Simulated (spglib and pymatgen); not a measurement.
Simulated powder pattern, Cu Kα, λ = 1.54184 Å (kinematic, ideal powder, no thermal factors, no anomalous dispersion; the 14 strongest lines at most, above 1 %, up to 2θ = 90°):

```json
[
 {"2θ (°)": "19.15", "I/Imax (%)": "29"},
 {"2θ (°)": "19.39", "I/Imax (%)": "92"},
 {"2θ (°)": "20.28", "I/Imax (%)": "43"},
 {"2θ (°)": "22.59", "I/Imax (%)": "72"},
 {"2θ (°)": "23.87", "I/Imax (%)": "25"},
 {"2θ (°)": "24.02", "I/Imax (%)": "34"},
 {"2θ (°)": "25.77", "I/Imax (%)": "26"},
 {"2θ (°)": "26.71", "I/Imax (%)": "46"},
 {"2θ (°)": "27.54", "I/Imax (%)": "100"},
 {"2θ (°)": "34.50", "I/Imax (%)": "35"},
 {"2θ (°)": "35.04", "I/Imax (%)": "25"},
 {"2θ (°)": "46.13", "I/Imax (%)": "22"},
 {"2θ (°)": "49.18", "I/Imax (%)": "26"},
 {"2θ (°)": "51.54", "I/Imax (%)": "25"}
]
```

Task: To which candidate does the pattern belong?
(A) S, R-3, hexagonal axes (No. 148), a = b = 10.8477 Å, c = 4.4981 Å, α = β = 90.00°, γ = 120.00°
(B) S, C2/c (No. 15), a = 12.9349 Å, b = 10.3659 Å, c = 8.5765 Å, α = γ = 90.00°, β = 106.19°
(C) S, P2₁/c (No. 14), a = 9.9463 Å, b = 7.8826 Å, c = 9.7147 Å, α = γ = 90.00°, β = 101.39°
(D) S, Pnnm (No. 58), a = 4.8107 Å, b = 9.2691 Å, c = 14.9089 Å, α = β = γ = 90.00°

Result: D, S, Pnnm (No. 58), a = 4.8107 Å, b = 9.2691 Å, c = 14.9089 Å, α = β = γ = 90.00°

Other candidates: S, DFT-relaxed, Materials Project mp-557376; S, DFT-relaxed, Materials Project mp-7; S, DFT-relaxed, Materials Project mp-557559.

The structure is the DFT-relaxed one (GGA, GGA+U or r2SCAN) of Materials Project entry mp-558014. Analysis: spglib and pymatgen, 0.01 Å.
